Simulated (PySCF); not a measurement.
Gas-phase reaction: GaNH2 + 2 HCl + 2 NH2 ⇌ GaCl2NH2 + 2 NH3. Level: ωB97X-V/def2-TZVP†; standard pressure 1 bar.

Method: PySCF energies plus ideal-gas RRHO corrections (1 bar). † marks an energy on the PBE0/def2-TZVP geometry and frequencies. Open shells (unrestricted): NH2 (multiplicity 2); the rest are closed-shell singlets. Ga: all electrons, no relativistic terms. GaNH2, GaCl2NH2: computed as isolated molecules; such fragments, hydroxides, amides, oligomers or adducts are transient or little studied in the gas. The harmonic model lacks anharmonicity and excited electronic states, which grow with temperature; levels with a mode under 35 cm⁻¹ are left out. Soft modes under 120 cm⁻¹ make the harmonic entropy rough for GaCl2NH2.

```tsv
T (K)	1000/T (1/K)	log10 K
800	1.2500	32.39
1000	1.0000	22.96
1200	0.8333	16.68
1400	0.7143	12.22
1600	0.6250	8.89
1800	0.5556	?
```

Fit log10 K = a + b·(1000/T) to the five rows, get the mean ΔH° and ΔS°, and predict log10 K at 1800 K.

Means: 1000/T = 0.8845, log10 K = 18.628. Sums of products about the means: Sxy = 9.24775, Sxx = 0.245860, so b = Sxy/Sxx = 37.61 and a = 18.628 − (37.61)×0.8845 = -14.64.
ΔH° = −R ln 10 × 1000 K × b = −19.145 × (37.61) = -720 kJ; ΔS° = R ln 10 × a = -280 J/K. The run's own values go from -724 kJ and -284 J/K at 800 K to -710 kJ and -273 J/K at 1800 K.
Prediction at 1800 K: -14.64 + (37.61)×0.5556 = 6.26. The computed value is 6.31, 0.05 from the line.
For scale, ΔH°(298 K) is -723 kJ at this level, -712 kJ at ωB97M-V/def2-TZVP†, and runs from -877 to -552 kJ over the 20 levels computed.
